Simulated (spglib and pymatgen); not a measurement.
Simulated powder pattern, Co Kα, λ = 1.79026 Å (kinematic, ideal powder, no thermal factors, no anomalous dispersion; the 14 strongest lines at most, above 1 %, up to 2θ = 90°):

```
2θ (°)  I/Imax (%)
------  ----------
16.64          100
23.05           47
27.22           63
27.28           57
30.33           31
32.17           62
33.19           59
33.24           38
33.42           70
36.56           39
37.83           43
40.91           50
54.52           31
62.56           29
```

### Question
To which candidate does the pattern belong?
A) ErSeO3F, P2₁/c (No. 14), a = 6.6192 Å, b = 6.9473 Å, c = 7.2073 Å, α = γ = 90.00°, β = 98.50°
B) ErMoO4F, P2₁/c (No. 14), a = 5.2359 Å, b = 12.3690 Å, c = 6.6830 Å, α = γ = 90.00°, β = 113.33°
C) TmMoO4F, P2₁/c (No. 14), a = 5.2148 Å, b = 12.3238 Å, c = 6.6485 Å, α = γ = 90.00°, β = 113.34°
D) GdMoO4F, P2₁/c (No. 14), a = 5.3228 Å, b = 12.5685 Å, c = 6.8208 Å, α = γ = 90.00°, β = 112.96°

### Answer
B, ErMoO4F, P2₁/c (No. 14), a = 5.2359 Å, b = 12.3690 Å, c = 6.6830 Å, α = γ = 90.00°, β = 113.33°

Other candidates: TmMoO4F, DFT-relaxed, Materials Project mp-557086; GdMoO4F, DFT-relaxed, Materials Project mp-555179; ErSeO3F, DFT-relaxed, Materials Project mp-556999.

The structure is the DFT-relaxed one (GGA, GGA+U or r2SCAN) of Materials Project entry mp-556766. By spglib and pymatgen, symprec 0.01 Å.
